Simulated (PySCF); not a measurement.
Gas-phase reaction: 2 InBr₃ + 4 Cl = 2 InCl₂ + 3 Br₂

Method: PySCF energies plus ideal-gas RRHO corrections (1 bar). † marks an energy on the PBE0/def2-TZVP geometry and frequencies; other levels use their own. MP2 and CCSD(T) freeze the core. Open shells (unrestricted): Cl (multiplicity 2, electronic degeneracy 6), InCl₂ (multiplicity 2); the rest are closed-shell singlets. Spin-orbit splitting is ignored; it lowers the true energy and changes the entropy of Cl. In: scalar-relativistic def2 core potential, no spin-orbit coupling. Br: all electrons, no relativistic terms. InCl₂: computed as isolated molecules; such fragments, hydroxides, amides, oligomers or adducts are transient or little studied in the gas. MP2 isn't extrapolated to the basis-set limit; its ΔH°(298 K) is 23.3 kJ in def2-SVP and -93.8 kJ in def2-TZVPP. CCSD(T) isn't extrapolated to the basis-set limit; its ΔH°(298 K) is 13.9 kJ in def2-SVP and -77.8 kJ in def2-TZVPP. The harmonic model lacks anharmonicity and excited electronic states, which grow with temperature; levels with a mode under 35 cm⁻¹ are left out. Soft modes under 120 cm⁻¹ make the harmonic entropy rough for InBr₃, InCl₂.

```json
[
 {"level": "BLYP/def2-TZVP†", "ΔE electronic, kJ": "-219", "ΔH°(298 K), kJ": "-223", "ΔS°(298 K), J/K": "-60", "ΔG°(800 K), kJ": "-169"},
 {"level": "CCSD(T)/def2-SVP†", "ΔE electronic, kJ": "18", "ΔH°(298 K), kJ": "14", "ΔS°(298 K), J/K": "-60", "ΔG°(800 K), kJ": "68"},
 {"level": "CCSD(T)/def2-TZVPP†", "ΔE electronic, kJ": "-73", "ΔH°(298 K), kJ": "-78", "ΔS°(298 K), J/K": "-60", "ΔG°(800 K), kJ": "-23"},
 {"level": "HF/def2-TZVP†", "ΔE electronic, kJ": "165", "ΔH°(298 K), kJ": "160", "ΔS°(298 K), J/K": "-60", "ΔG°(800 K), kJ": "215"},
 {"level": "MP2/def2-SVP†", "ΔE electronic, kJ": "28", "ΔH°(298 K), kJ": "23", "ΔS°(298 K), J/K": "-60", "ΔG°(800 K), kJ": "78"},
 {"level": "PBE0/def2-QZVP†", "ΔE electronic, kJ": "-168", "ΔH°(298 K), kJ": "-173", "ΔS°(298 K), J/K": "-60", "ΔG°(800 K), kJ": "-118"},
 {"level": "PBE0/def2-TZVP", "ΔE electronic, kJ": "-160", "ΔH°(298 K), kJ": "-164", "ΔS°(298 K), J/K": "-60", "ΔG°(800 K), kJ": "-110"},
 {"level": "r2SCAN/def2-TZVP†", "ΔE electronic, kJ": "-159", "ΔH°(298 K), kJ": "-164", "ΔS°(298 K), J/K": "-60", "ΔG°(800 K), kJ": "-109"},
 {"level": "LDA/def2-TZVP†", "ΔE electronic, kJ": "-335", "ΔH°(298 K), kJ": "-340", "ΔS°(298 K), J/K": "-60", "ΔG°(800 K), kJ": "-285"},
 {"level": "ωB97X-V/def2-TZVP†", "ΔE electronic, kJ": "-120", "ΔH°(298 K), kJ": "-125", "ΔS°(298 K), J/K": "-60", "ΔG°(800 K), kJ": "-70"}
]
```
ΔH° is lowest at LDA/def2-TZVP† and highest at HF/def2-TZVP†. No reference value is set beside these.
